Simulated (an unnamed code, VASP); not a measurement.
# ScZnGa (ScZnGa in the AlB2 type): VASP beside the unnamed code

Wanted: the spread between two codes on one cell, functional and k mesh. The cell is generated by rule, not measured, and may not be a known phase. The cell is taken from a series of runs on this material, whose earlier steps may have relaxed, scaled, displaced or heated it; both programs get it as it stands.

Method: plane waves, with VASP 6.6.1 beside it; PBEsol, in the unnamed code.

## 1. Starting point

It takes space group P-6m2 (No. 187, hexagonal). Conventional cell: a = 4.267 Å, b = 4.267 Å, c = 3.203 Å, α = 90.00°, β = 90.00°, γ = 120.00°. Sc has 6 Ga at 2.94 Å and 6 Zn at 2.94 Å and 2 Sc at 3.20 Å nearest. Nearest to Ga lie 3 Zn at 2.46 Å and 6 Sc at 2.94 Å. Zn has 3 Ga at 2.46 Å and 6 Sc at 2.94 Å nearest. Farther neighbours are not listed.

Coordinates:

```cif
data_structure
_symmetry_space_group_name_H-M 'P-6m2'
_symmetry_Int_Tables_number 187
_cell_length_a 4.2670
_cell_length_b 4.2670
_cell_length_c 3.2027
_cell_angle_alpha 90.000
_cell_angle_beta 90.000
_cell_angle_gamma 120.000
_cell_volume 50.50
loop_
_atom_site_label
_atom_site_type_symbol
_atom_site_symmetry_multiplicity
_atom_site_Wyckoff_symbol
_atom_site_fract_x
_atom_site_fract_y
_atom_site_fract_z
_atom_site_occupancy
Sc1 Sc 1 a 0.00000 0.00000 0.00000 1
Ga1 Ga 1 d 0.33333 0.66667 0.50000 1
Zn1 Zn 1 f 0.66667 0.33333 0.50000 1
```

## 2. The unnamed code: relaxation of cell and atoms, PBEsol, pair 1

The unnamed code runs on its PAW soft_1 files.

The relaxed volume is the usual yardstick between codes: in a stiff, nearly cubic crystal its relative difference is about their pressure difference at one cell divided by the bulk modulus.

Input file input.yaml:

```yaml
crystal:
  lattice:
    - [4.267011886, 0.0, 0.0]
    - [-2.133505943, 3.6953406915, 0.0]
    - [0.0, 0.0, 3.2026908356]
  atoms:
    - { symbol: Sc, position: [0.0, 0.0, 0.0] }
    - { symbol: Ga, position: [0.3333333333, 0.6666666667, 0.5] }
    - { symbol: Zn, position: [0.6666666667, 0.3333333333, 0.5] }
kpoints:
  mp_grid: { grid: [9, 9, 8] }
hamiltonian:
  xc: pbesol
  pseudopotentials: { kind: paw, paw: { folder: soft_1 }, xc_functional: pbe }
scf:
  occupations: { method: methfessel_paxton, width: 0.2 }
output:
  forces: true
  stress: true
  eigenvalues: true
relax:
  adjacent_minimum: "off"
  f_tol: 0.001
  max_steps: 60
  cell: { stress_tol: 0.01 }
```

Started as:

```sh
> dft run input.yaml --threads 4 --pin off --max-ram 12288MiB --backend cpu --events-out ev --progress --plain --runs-dir out
```

Numbers of over 12 decimals in the logs are rounded to 6 here.

The program printed:

```text
Engine: dft, aarch64-unknown-linux-gnu
Pseudopotentials: kind: paw
Pseudopotential: Sc, paw, valence charge 11, recommended cutoff 420 eV (normal), soft_1/Sc.paw
Pseudopotential: Ga, paw, valence charge 13, recommended cutoff 420 eV (normal), soft_1/Ga.paw
Pseudopotential: Zn, paw, valence charge 12, recommended cutoff 420 eV (normal), soft_1/Zn.paw
Functional definition: PBEsol
  exchange = pbesol_x
  correlation = pbesol_c
Crystal: 3 atoms, lattice volume = 50.500 Å³
Basis set: ecut = 420 eV, 977 PW (Γ), exchange–correlation on 60×60×48 points (8 copies of the dense FFT grid, shifted against one another)
Bands: 22, of which v1, the nominal top of the filled ones, is band 18 counted from 1 (17 counted from 0)
Symmetry: 12 space group operations
Space group: P-6m2 (ITA 187), of the structure as read, at distance tolerance 3.7e-5 Å
k-points: 60 of 648 (time reversal used)
Non-local potential: Sc, projectors of the file, l = 0: 3, l = 1: 2, l = 2: 3, l = 3: 1
Non-local potential: Ga, projectors of the file, l = 0: 2, l = 1: 2, l = 2: 3, l = 3: 1
Non-local potential: Zn, projectors of the file, l = 0: 2, l = 1: 2, l = 2: 3, l = 3: 1
PAW form: soft (Blöchl's): semilocal exchange-correlation on the pseudo side does not see the compensation charge
PAW frozen core: Sc, regenerated for the run's functional, and the local potential with it (the file was generated under x = pbe(κ = 0.804, μ = 0.219515), c = pbe(β = 0.066725))
PAW frozen core: Ga, regenerated for the run's functional, and the local potential with it (the file was generated under x = pbe(κ = 0.804, μ = 0.219515), c = pbe(β = 0.066725))
PAW frozen core: Zn, regenerated for the run's functional, and the local potential with it (the file was generated under x = pbe(κ = 0.804, μ = 0.219515), c = pbe(β = 0.066725))
PAW one-centre angular grid: Sc, 590 points (default); XC on 64 Gauss nodes
PAW one-centre angular grid: Ga, 590 points (default); XC on 64 Gauss nodes
PAW one-centre angular grid: Zn, 590 points (default); XC on 64 Gauss nodes
Initial density: superposition of atomic densities (chi_scale 0.1, normalization cell, long waves kept (reshape's long-wave potential 0.00 eV rms))
Initial wavefunctions: pseudopotential atomic-orbital guess
Functional: x = pbesol(κ = 0.804, μ = 0.123457), c = pbesol(β = 0.046)
SCF iter   1: F=—  HF=-9137.986857 eV  |F-HF|=—  |Δ(HF+E_count)|=         —  Δρ=8.23e-2  dr2=3.51e0  ethr=3.10e-3  ⟨swp⟩=4.8  Hψ=5950  notcnv=0
preconditioner: auto → none  [metal: Δε(μ)=0.045 eV  Ē_g=12.838 eV  σ=0.200 eV  W_gap=0.19  n_scr=8 (ndim 8)  ℏωp=30.5 eV  f_vac=0.000  D(μ)=2.32/eV (n_scr^D=20)  sad-step TF]
SCF iter   2: F=—  HF=-9137.359617 eV  |F-HF|=—  |Δ(HF+E_count)|=   6.27e-1  S|Δr|=    0.00e0  Δρ=3.21e-2  dr2=7.97e-1  ethr=3.10e-3  ⟨swp⟩=2.0  Hψ=2880  notcnv=0
SCF iter   3: F=—  HF=-9137.161827 eV  |F-HF|=—  |Δ(HF+E_count)|=   1.98e-1  S|Δr|=    0.00e0  Δρ=9.91e-3  dr2=4.80e-2  ethr=2.21e-3  ⟨swp⟩=3.0  Hψ=2848  notcnv=0
SCF iter   4: F=—  HF=-9137.151267 eV  |F-HF|=—  |Δ(HF+E_count)|=   1.06e-2  S|Δr|=    0.00e0  Δρ=4.49e-3  dr2=4.72e-3  ethr=1.33e-4  ⟨swp⟩=2.1  Hψ=2545  notcnv=0
SCF iter   5: F=—  HF=-9137.154860 eV  |F-HF|=—  |Δ(HF+E_count)|=   3.59e-3  S|Δr|=    0.00e0  Δρ=2.92e-3  dr2=2.06e-3  ethr=1.31e-5  ⟨swp⟩=2.0  Hψ=2156  notcnv=0
SCF iter   6: F=—  HF=-9137.154863 eV  |F-HF|=—  |Δ(HF+E_count)|=   3.16e-6  S|Δr|=    0.00e0  Δρ=8.98e-4  dr2=3.67e-4  ethr=5.73e-6  ⟨swp⟩=2.0  Hψ=2209  notcnv=0
SCF iter   7: F=—  HF=-9137.154790 eV  |F-HF|=—  |Δ(HF+E_count)|=   7.30e-5  S|Δr|=    0.00e0  Δρ=1.03e-4  dr2=3.38e-6  ethr=1.02e-6  ⟨swp⟩=2.0  Hψ=2174  notcnv=0
SCF iter   8: F=—  HF=-9137.154800 eV  |F-HF|=—  |Δ(HF+E_count)|=   9.72e-6  S|Δr|=    0.00e0  Δρ=1.89e-5  dr2=1.08e-7  ethr=9.39e-9  ⟨swp⟩=2.0  Hψ=2172  notcnv=0
SCF iter   9: F=-9137.154800 eV  HF=-9137.154800 eV  |F-HF|=4.32e-9  |Δ(HF+E_count)|=   5.85e-8  S|Δr|=    0.00e0  Δρ=9.54e-6  dr2=2.10e-8  ethr=2.78e-10  ⟨swp⟩=5.0  Hψ=5367  notcnv=0
SCF 1 converged in 9 iterations: F = -9137.154800 eV  dr2 = 2.10e-8
  greatest PAW one-centre occupation: 0.998 electrons in one spin orbital (limit 2), on the Sc atom at site 0 (counted from 0), in its partial waves of l = 0
relax step   1: F+E_penalty+E_count = -9137.15479959 eV  Δ(F+E_penalty+E_count) = +0.000e0 eV  max|allowed force component| = 1.110e-16 eV/Å  Δτ_max = 0.0000 Å  P = -0.085 GPa  Ω = 50.500 Å³  (9 SCF iters, dr2 threshold 1.00e-7 eV, accepted)
[...]
relax step   2: F+E_penalty+E_count = -9137.15599996 eV  Δ(F+E_penalty+E_count) = -1.200e-3 eV  max|allowed force component| = 1.110e-16 eV/Å  Δτ_max = 0.0000 Å  P = -0.428 GPa  Ω = 50.804 Å³  energy of the carried Pulay correction = -7.374e-5 eV  (6 SCF iters, dr2 threshold 3.00e-7 eV, accepted)
[...]
relax step   3: F+E_penalty+E_count = -9137.15635824 eV  Δ(F+E_penalty+E_count) = -3.583e-4 eV  max|allowed force component| = 1.110e-16 eV/Å  Δτ_max = 0.0000 Å  P = +0.113 GPa  Ω = 50.517 Å³  energy of the carried Pulay correction = -1.698e-6 eV  (4 SCF iters, dr2 threshold 3.00e-7 eV, accepted)
[...]
relax step   4: F+E_penalty+E_count = -9137.15636932 eV  Δ(F+E_penalty+E_count) = -1.108e-5 eV  max|allowed force component| = 8.635e-17 eV/Å  Δτ_max = 0.0000 Å  P = -0.001 GPa  Ω = 50.571 Å³  energy of the carried Pulay correction = -1.547e-5 eV  (4 SCF iters, dr2 threshold 5.14e-8 eV, accepted)
[...]
relax step   5: F+E_penalty+E_count = -9137.15638125 eV  Δ(F+E_penalty+E_count) = -1.193e-5 eV  max|allowed force component| = 1.110e-16 eV/Å  Δτ_max = 0.0000 Å  P = -0.002 GPa  Ω = 50.571 Å³  stress off target by 2.94e-3 GPa  SCF on the basis re-selected at this cell (its energy is not comparable with the rows above)  (6 SCF iters)
basis re-selected at this cell: Δ(F+E_penalty+E_count) = -1.193e-5 eV, ΔP = -0.000 GPa vs the last step (what re-selecting the basis moved, of the pressure what is left beyond the Pulay correction that the steps carried, after the strain that the cell walked since its last selection, with what the two solves' SCF thresholds leave and, on support functions, any second-order correction that the steps lacked; it is no m [...]
SCF converged after 6 iterations
Stability not checked: this state was not tested for a lower state beside it, because cold or Methfessel-Paxton smearing, or corrected tetrahedra, fill the levels in a way that the test cannot read (fill_not_monotonic; see scf.lower_state_search)
Free energy (F): -9137.156381 eV
Harris-Foulkes:  -9137.156381 eV  (|F-HF|=1.82e-12)
Internal energy: -9137.152580 eV  (E = F + TS)
E sigma→0 (E₀):  -9137.155431 eV
Entropy (-TS):   -0.003801 eV (-1.267 meV/atom)
Fermi energy:    11.416933 eV
--- Per-component energies (eV) ---
  E_band       = -101.501738
  E_kinetic    = 470.868044
  E_local      = -3775.251833  (includes V_loc(G=0)·N_el)
  E_nonlocal   = 865.852163
  E_hartree    = 1772.382936
  E_xc         = -228.704846
  E_vxc        = -216.425161  (∫ρ·V_xc dr)
  E_paw        = -4774.038420  (= ΣΔE_a)
  E_vpaw       = -991.310395  (= ΣTr[D̂ρ^β])
  E_aug_tail   = -0.000407  (compensation charges beyond the density's cutoff)
  E_ewald      = -3470.049576
  E_core_change = 1.789360  (= ΣΔE_core)
  E_smearing   = -0.003801  (= −TS)
  E_closure    = -0.000000  (closes the sum)
  Σ components = -9137.156381   (vs F -9137.156381, Δ=0.00e0)
--- Forces (eV/Å), atoms counted from 1 ---
  atom   1  Sc     0.00000000    -0.00000000    -0.00000000
  atom   2  Ga     0.00000000    -0.00000000    -0.00000000
  atom   3  Zn     0.00000000     0.00000000     0.00000000
  max |Σ_I F_I| component: 1.11e-16 eV/Å
--- Stress (GPa, compression-positive) ---
       -0.001346       0.000000      -0.000000
        0.000000      -0.001346       0.000000
        0.000000       0.000000      -0.002943
  P = ⅓ Tr σ = -0.0019 GPa (-0.019 kbar)
--- Band table (eV; the first three rows and the last of 60) ---
  k-point 0: bands = [... 14 lower, 4.2261, 10.1488, 10.1488, 11.4140, 12.8939, 14.1347, 14.1347, 15.0020]
  k-point 1: bands = [... 14 lower, 4.2015, 10.3704, 10.3704, 11.3397, 13.0324, 13.3335, 13.3335, 14.4348]
  k-point 2: bands = [... 14 lower, 4.2406, 10.1252, 11.0070, 11.0070, 12.4794, 12.4794, 13.5226, 14.1514]
  k-point 59: bands = [... 14 lower, 6.1739, 7.2477, 9.5814, 9.7145, 10.3184, 13.6256, 14.5363, 14.6146]
--- Relaxed structure (4 steps of the walk, 4 accepted, 1 SCFs on fresh bases) ---
  F+E_penalty+E_count = -9137.15638125 eV   max|allowed force component| = 1.110e-16 eV/Å   (the final SCF, on the basis selected at the relaxed cell)
  cell:  # Å, volume = 50.5712 Å³
    - [4.250885, 0, 0.0]
    - [-2.125443, 3.681375, 0.0]
    - [0.0, 0.0, 3.231570]
  atoms:
    - { symbol: Sc, position: [0, 0, 0.0] }
    - { symbol: Ga, position: [0.333333, 0.666667, 0.5] }
    - { symbol: Zn, position: [0.666667, 0.333333, 0.5] }
```

Wall time 11 s (4 threads of Arm Neoverse V1, shared host); peak memory 0.46 GiB.

Reading the cycles: dr2 is the Hartree energy of the density residual (eV), the measure of convergence; HF is the Harris–Foulkes estimate of the energy, which meets the free energy F at convergence.

## 3. VASP: relaxation of cell and atoms, PBEsol, pair 1

The same cell, functional, mesh and smearing now go to VASP, with its own data sets.

Lines of VASP's logs that name or quote its potential files are left out.

Input file INCAR:

```
SYSTEM = ScZnGa
PREC = Accurate
ENCUT = 500
EDIFF = 1E-07
NELM = 120
ISMEAR = 1
SIGMA = 0.2
LREAL = .FALSE.
ALGO = Normal
GGA = PS
NBANDS = 24
LASPH = .TRUE.
LORBIT = 11
LWAVE = .FALSE.
LCHARG = .FALSE.
ISIF = 3
IBRION = 2
NSW = 80
EDIFFG = -0.005
GGA_COMPAT = .FALSE.
NELMIN = 4
KPAR = 2
```

Input file POSCAR:

```
ScZnGa
1.0
    4.2670120000      0.0000000000      0.0000000000
   -2.1335060000      3.6953410000      0.0000000000
    0.0000000000      0.0000000000      3.2026910000
Sc Ga Zn
1 1 1
Direct
    0.0000000000      0.0000000000      0.0000000000
    0.3333332431      0.6666664863      0.4999998439
    0.6666666216      0.3333332431      0.4999998439
```

Input file KPOINTS:

```
Automatic mesh
0
Gamma
9 9 8
0 0 0
```

The projector-augmented-wave data sets are Sc_sv, Ga_d and Zn (PBE family, release 64).

Started as:

```sh
> mpirun -np 2 vasp_std
```

The program printed:

```text
[banner, memory and clock lines left out]
running    2 mpi-ranks, on    1 nodes
 distrk:  each k-point on    1 cores,    2 groups
 distr:  one band on    1 cores,    1 groups

 POSCAR found type information on POSCAR ScGaZn
 POSCAR found :  3 types and       3 ions
|                                                                             |
|               ----> ADVICE to this user running VASP <----                  |
|                                                                             |
|     You enforced a specific xc type in the INCAR file but a different       |
|     [... a line on the potential file left out ...]
|     I HOPE YOU KNOW WHAT YOU ARE DOING!                                     |
|                                                                             |

 LDA part: xc-table for (Slater+PW92), standard interpolation
 POSCAR, INCAR and KPOINTS ok, starting setup
 FFT: planning ... GRIDC
 FFT: planning ... GRID_SOFT
 FFT: planning ... GRID
 WAVECAR not read
 entering main loop
       N       E                     dE             d eps       ncg     rms          rms(c)
DAV:   1     0.257848163994E+03    0.25785E+03   -0.16841E+04  2912   0.227E+03
DAV:   2     0.497621715463E+01   -0.25287E+03   -0.24935E+03  2888   0.513E+02
DAV:   3    -0.143287120952E+02   -0.19305E+02   -0.19152E+02  3736   0.141E+02
DAV:   4    -0.147347586802E+02   -0.40605E+00   -0.40594E+00  3088   0.214E+01
DAV:   5    -0.147514516135E+02   -0.16693E-01   -0.16692E-01  4464   0.468E+00    0.842E+00
DAV:   6    -0.132885562314E+02    0.14629E+01   -0.56483E+00  3864   0.292E+01    0.316E+00
DAV:   7    -0.132233978122E+02    0.65158E-01   -0.40996E-01  3896   0.755E+00    0.132E+00
DAV:   8    -0.132048101628E+02    0.18588E-01   -0.52889E-02  4320   0.260E+00    0.622E-01
DAV:   9    -0.132010940254E+02    0.37161E-02   -0.13209E-02  4368   0.132E+00    0.113E-01
DAV:  10    -0.132008465815E+02    0.24744E-03   -0.11169E-03  3544   0.506E-01    0.323E-02
DAV:  11    -0.132008332516E+02    0.13330E-04   -0.29692E-04  4472   0.210E-01    0.159E-02
DAV:  12    -0.132008305426E+02    0.27089E-05   -0.46313E-05  3864   0.614E-02    0.581E-03
DAV:  13    -0.132008305201E+02    0.22507E-07   -0.70546E-06  3960   0.217E-02    0.320E-03
DAV:  14    -0.132008301926E+02    0.32750E-06   -0.10656E-06  3304   0.972E-03    0.548E-04
DAV:  15    -0.132008302026E+02   -0.99781E-08   -0.58742E-08  1680   0.200E-03
   1 F= -.13200830E+02 E0= -.13199220E+02  d E =-.132008E+02
[...]
2 F= -.13201835E+02 E0= -.13200346E+02  d E =-.100486E-02
[...]
3 F= -.13202224E+02 E0= -.13200905E+02  d E =-.139404E-02
[...]
4 F= -.13202225E+02 E0= -.13200897E+02  d E =-.139503E-02
[...]
5 F= -.13202243E+02 E0= -.13200958E+02  d E =-.182233E-04
 trial-energy change:   -0.000018  1 .order   -0.000013   -0.000087    0.000061
 step:   0.7794(harm=  0.7229)  dis= 0.00000  next Energy=   -13.202254 (dE=-0.290E-04)
 bond charge predicted
       N       E                     dE             d eps       ncg     rms          rms(c)
DAV:   1    -0.132025002394E+02   -0.25675E-03   -0.43517E-03  3440   0.101E+00    0.110E-01
DAV:   2    -0.132022915907E+02    0.20865E-03   -0.82864E-04  3240   0.460E-01    0.390E-02
DAV:   3    -0.132022639181E+02    0.27673E-04   -0.47421E-05  4336   0.104E-01    0.182E-02
DAV:   4    -0.132022562082E+02    0.77099E-05   -0.80217E-06  4008   0.356E-02    0.735E-03
DAV:   5    -0.132022546586E+02    0.15496E-05   -0.20193E-06  4248   0.160E-02    0.202E-03
DAV:   6    -0.132022545695E+02    0.89111E-07   -0.97599E-08  1560   0.463E-03
   6 F= -.13202255E+02 E0= -.13200953E+02  d E =-.293358E-04
 curvature:  -0.37 expect dE=-0.126E-06 dE for cont linesearch -0.927E-07
 trial: gam= 0.00000 g(F)=  0.285E-42 g(S)=  0.338E-06 ort =-0.430E-05 (trialstep = 0.114E+01)
 search vector abs. value=  0.338E-06
 reached required accuracy - stopping structural energy minimisation
```

Parts of OUTCAR (step 3):

```text
ion  position               nearest neighbor table
   1  0.000  0.000  0.000-   2 2.94   3 2.94   3 2.94   2 2.94   2 2.94   2 2.94   3 2.94   3 2.94
                             3 2.94   2 2.94   2 2.94   3 2.94
   2  0.333  0.667  0.500-   3 2.46   3 2.46   3 2.46   1 2.94   1 2.94   1 2.94   1 2.94   1 2.94
                             1 2.94
   3  0.667  0.333  0.500-   2 2.46   2 2.46   2 2.46   1 2.94   1 2.94   1 2.94   1 2.94   1 2.94
                             1 2.94

  LATTYP: Found a hexagonal cell.
 ALAT       =     4.2670120000
 C/A-ratio  =     0.7505699539

 Subroutine GETGRP returns: Found 12 space group operations
 (whereof 12 operations were pure point group operations)

The static configuration has the point symmetry D_3h.

 Found     60 irreducible k-points:

   k-points           NKPTS =     60   k-points in BZ     NKDIM =     60   number of bands    NBANDS=     24

   dimension x,y,z NGX =    32 NGY =   32 NGZ =   24
   dimension x,y,z NGXF=    64 NGYF=   64 NGZF=   48

   ENCUT  =  500.0 eV  36.75 Ry    6.06 a.u.   7.78  7.78  5.84*2*pi/ulx,y,z

   NELECT =      36.0000    total number of electrons

 k-points in reciprocal lattice and weights: Automatic mesh
   0.00000000  0.00000000  0.00000000       0.002
   0.11111111 -0.00000000  0.00000000       0.009
   0.22222222 -0.00000000  0.00000000       0.009
   0.33333333 -0.00000000  0.00000000       0.009
   0.44444444 -0.00000000  0.00000000       0.009
   0.11111111  0.11111111  0.00000000       0.009
   0.22222222  0.11111111  0.00000000       0.019
   0.33333333  0.11111111  0.00000000       0.019
   0.44444444  0.11111111  0.00000000       0.009
[...]
0.33333333  0.22222222  0.50000000       0.019
   0.33333333  0.33333333  0.50000000       0.003

 average (electrostatic) potential at core
       1 -45.8949       2 -64.9280       3 -34.6292

 E-fermi :   4.8251

 k-point     1 :       0.0000    0.0000    0.0000
  band No.  band energies     occupation
    ...
     14      -2.3929      2.00000
     15      -2.3929      2.00000
     16       3.5551      2.00000
     17       3.5551      2.00000
     18       4.8224      1.02277
     19       6.2940     -0.00000
     20       7.5401     -0.00000
     21       7.5401     -0.00000
     22       8.4025     -0.00000
     23       8.4025     -0.00000
    ...

 k-point     2 :       0.1111   -0.0000    0.0000
  band No.  band energies     occupation
    ...
     14      -2.3948      2.00000
     15      -2.3936      2.00000
     16       2.8263      2.00000
     17       3.5505      2.00000
     18       4.7842      1.33806
     19       7.0482     -0.00000
     20       7.2880     -0.00000
     21       7.5345     -0.00000
     22       7.7867     -0.00000
     23       7.9868     -0.00000
    ...

 k-point     3 :       0.2222   -0.0000    0.0000
  band No.  band energies     occupation
    ...
     14      -2.4000      2.00000
     15      -2.3955      2.00000
     16       1.5286      2.00000
     17       3.5332      2.00000
     18       4.5804      2.07092
     19       6.9192     -0.00000
     20       7.0343     -0.00000
     21       7.3770     -0.00000
     22       7.5204     -0.00000
     23       8.3934     -0.00000
    ...

  Total        0.0026186      0.0026186      0.0026981      0.0000000      0.0000000      0.0000000
  in kB        0.0827734      0.0827734      0.0852851      0.0000000      0.0000000      0.0000000
  external PRESSURE =       0.0836106 kB  Pullay stress =       0.0000000 kB

  energy-cutoff  :      500.00
  volume of cell :       50.69
      direct lattice vectors                 reciprocal lattice vectors
     4.255253521  0.000000000  0.000000000     0.235003624  0.135679398  0.000000000
    -2.127626761  3.685157857 -0.000000000     0.000000000  0.271358796  0.000000000
     0.000000000 -0.000000000  3.232265640     0.000000000  0.000000000  0.309380512

 POSITION                                       TOTAL-FORCE (eV/Angst)
 -----------------------------------------------------------------------------------
      0.00000     -0.00000      3.23227        -0.000000     -0.000000      0.000000
     -0.00000      2.45677      1.61613         0.000000      0.000000      0.000000
      2.12763      1.22839      1.61613        -0.000000      0.000000      0.000000
 -----------------------------------------------------------------------------------
    total drift:                                0.000013      0.000182      0.000306

  FREE ENERGIE OF THE ION-ELECTRON SYSTEM (eV)
  ---------------------------------------------------
  free  energy   TOTEN  =       -13.2022545695 eV

  energy  without entropy=      -13.1983511110  energy(sigma->0) =      -13.20095342

 reached required accuracy - stopping structural energy minimisation

 total charge
# of ion       s       p       d       tot
------------------------------------------
    1        2.187   6.138   1.096   9.421
    2        0.910   0.898   9.955  11.764
    3        0.640   0.587   9.694  10.921
--------------------------------------------------
tot          3.738   7.623  20.745  32.106

[... 3 further parts left out ...]
```

## 4. Differences

Known differences besides the potentials themselves: the cutoff is 420 eV in the unnamed code and 500 eV in VASP; the unnamed code makes its cores anew for this functional, VASP keeps those of its PBE data sets; the unnamed code adds a Pulay correction to the stress that steers its cell, VASP none. Total energies have different zeros and are not compared.

Both answers:

```tsv
quantity	unnamed code	VASP	difference
volume (Å³)	50.57	50.69	-0.23 %
edge a after relaxation, in the typed setting (Å)	4.251	4.255	-0.10 %
edge c after relaxation, in the typed setting (Å)	3.232	3.232	-0.02 %
```

[end of part 1 of 2]

[Lines on the potential files, build, host, timing and source positions are cut from VASP's logs without a mark.]

[Logs are printed without paths, hosts, clocks, repeated set-up lines and the standing remarks that a program may print on its own settings, such as how far it seeks lower states.]

[Hosts, paths, dates, database ids (printed as entryN), source tags and the programs' standing remarks are cut or masked in the printed files.]

[VASP runs that did not converge can be left out without a line of their own.]
